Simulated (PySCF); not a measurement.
Species: CH2BBr2, net charge 0, doublet state. It need not be the lowest isomer of its formula. SMILES: [CH2]B(Br)Br
Geometry from a B3LYP-D3(BJ)/def2-TZVP (unnamed code) optimisation:
```xyz
6

B     -0.6592     0.0537    -0.0284
C     -2.1597     0.1758    -0.0930
Br     0.4489     1.6274    -0.0820
Br     0.1716    -1.6779     0.1087
H     -2.6566     1.1356    -0.1704
H     -2.8098    -0.6906    -0.0651
```
Charge 0, spin multiplicity 2.

Dispersion corrections to the total energy (kcal/mol) from the dftd3 and dftd4 libraries through PySCF: D3(BJ) without and D4 with the three-body term, each with the damping fitted for the functional named.

```csv
functional,D3(BJ),D4
PW6B95,-2.35,-3.08
B3LYP,-6.94,-6.24
BLYP,-8.36,…
PBE,-3.59,-3.77
revPBE,-8.64,-10.19
HSE06,…,-3.02
LC-wPBE,…,-4.28
```

### Question
Complete the blanks.

### Answer

- BLYP, D4: -8.26
- HSE06, D3(BJ): -2.80
- LC-wPBE, D3(BJ): -3.85
